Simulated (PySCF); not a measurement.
Gas-phase reaction: 4 SbCl₃ + 3 HCl ⇌ 3 SbCl₅ + SbH₃

Method: PySCF energies plus ideal-gas RRHO corrections (1 bar). † marks an energy on the PBE0/def2-TZVP geometry and frequencies; other levels use their own. MP2 freezes the core. All species are closed-shell singlets. Sb: scalar-relativistic def2 core potential, no spin-orbit coupling. MP2 isn't extrapolated to the basis-set limit; its ΔH°(298 K) is 439.8 kJ in def2-SVP and 490.1 kJ in def2-TZVPP. The harmonic model lacks anharmonicity and excited electronic states, which grow with temperature; levels with a mode under 35 cm⁻¹ are left out. Soft modes under 120 cm⁻¹ make the harmonic entropy rough for SbCl₃, SbCl₅.

| level | ΔE electronic, kJ | ΔH°(298 K), kJ | ΔS°(298 K), J/K | ΔG°(800 K), kJ |
|---|---|---|---|---|
| BLYP/def2-TZVP† | 621 | 625 | -470 | 994 |
| MP2/def2-TZVPP† | 486 | 490 | -470 | 860 |
| PBE/def2-SVP | 482 | 485 | -462 | 847 |
| PBE0/def2-SVP† | 486 | 490 | -470 | 860 |
| ωB97X-V/def2-TZVP† | 465 | 469 | -470 | 838 |
ΔH° is lowest at ωB97X-V/def2-TZVP† and highest at BLYP/def2-TZVP†. No reference value is set beside these.
